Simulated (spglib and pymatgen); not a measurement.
LiCr(MoO$_{4}$)$_{2}$: one structure

Space group P-1 (No. 2); a = 6.826 Å, b = 7.238 Å, c = 7.528 Å, α = 91.45°, β = 110.33°, γ = 104.89°

```csv
atom,site,symmetry,x,y,z
Li,2i,1,0.2699,0.9507,0.2454
Cr,2i,1,0.0888,0.3995,0.6778
Mo,2i,1,0.3251,0.4705,0.2117
Mo,2i,1,0.8319,0.0756,0.2833
O,2i,1,0.0714,0.6609,0.6078
O,2i,1,0.7532,0.0794,0.0381
O,2i,1,0.3833,0.4451,0.6597
O,2i,1,0.7450,0.5332,0.0415
O,2i,1,0.0170,0.1122,0.6621
O,2i,1,0.1933,0.6339,0.2814
O,2i,1,0.2243,0.2316,0.2526
O,2i,1,0.4092,0.0166,0.6759
```

**Question.** Compute the powder pattern for Cu Kα radiation (λ = 1.54184 Å).

**Answer.** Simulated powder pattern, Cu Kα, λ = 1.54184 Å (kinematic, ideal powder, no thermal factors, no anomalous dispersion; the 30 strongest lines at most, above 1 %, up to 2θ = 90°):

| 2θ (°) | d (Å) | I/Imax (%) | hkl |
|---|---|---|---|
| 12.76 | 6.938 | 26 | (010) |
| 14.43 | 6.137 | 28 | (100) |
| 15.32 | 5.784 | 29 | (-1 0 1) |
| 18.30 | 4.848 | 43 | (-1 1 1) |
| 21.54 | 4.125 | 44 | (1 1 -1) |
| 22.89 | 3.885 | 52 | (1 -1 1) |
| 25.44 | 3.501 | 100 | (002) |
| 25.67 | 3.471 | 45 | (1 -2 0) |
| 25.68 | 3.469 | 69 | (020) |
| 27.02 | 3.300 | 21 | (-2 1 1) |
| 27.03 | 3.299 | 11 | (-1 1 2) |
| 27.12 | 3.288 | 83 | (-2 0 1) |
| 27.21 | 3.278 | 19 | (0 -2 1) |
| 27.75 | 3.215 | 14 | (-1 2 1) |
| 28.69 | 3.111 | 33 | (111) |
| 29.10 | 3.069 | 17 | (200) |
| 33.03 | 2.712 | 15 | (2 -2 0) |
| 33.80 | 2.652 | 14 | (102) |
| 34.00 | 2.637 | 29 | (0 -2 2) |
| 34.90 | 2.571 | 22 | (-1 2 2) |
| 38.99 | 2.310 | 11 | (-2 0 3) |
| 42.24 | 2.140 | 19 | (2 2 -1) |
| 42.57 | 2.124 | 13 | (-3 2 1) |
| 45.64 | 1.988 | 11 | (1 -1 3) |
| 48.58 | 1.874 | 11 | (-1 0 4) |
| 49.29 | 1.849 | 12 | (2 2 -3) |
| 50.45 | 1.809 | 27 | (1 -4 0) |
| 55.75 | 1.649 | 11 | (0 -2 4) |
| 56.97 | 1.616 | 11 | (-1 2 4) |
| 57.94 | 1.592 | 18 | (-1 4 2)+(1 4 -1) |

Structure: Materials Project mp-1191696, relaxed with DFT. Analysis: spglib and pymatgen, 0.01 Å.
